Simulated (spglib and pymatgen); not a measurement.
Space group I4/mcm (No. 140); a = 7.266 Å, b = 7.266 Å, c = 9.083 Å, α = 90.00°, β = 90.00°, γ = 90.00°

| atom | site | symmetry | x | y | z |
|---|---|---|---|---|---|
| Ba | 4a | 422 | 0.0000 | 0.0000 | 0.2500 |
| Te | 8h | m.2m | 0.3639 | 0.1361 | 0.0000 |

Task: Expand the sites to the full conventional cell.

Result: 12 atoms, in fractional coordinates:

```
atom       x       y       z
----  ------  ------  ------
Ba    0.0000  0.0000  0.2500
Ba    0.0000  0.0000  0.7500
Ba    0.5000  0.5000  0.2500
Ba    0.5000  0.5000  0.7500
Te    0.1361  0.3639  0.5000
Te    0.1361  0.6361  0.0000
Te    0.3639  0.1361  0.0000
Te    0.3639  0.8639  0.5000
Te    0.6361  0.1361  0.5000
Te    0.6361  0.8639  0.0000
Te    0.8639  0.3639  0.0000
Te    0.8639  0.6361  0.5000
```

Coordinates from mp-2150 of the Materials Project (computed, not measured). By spglib and pymatgen, symprec 0.01 Å.
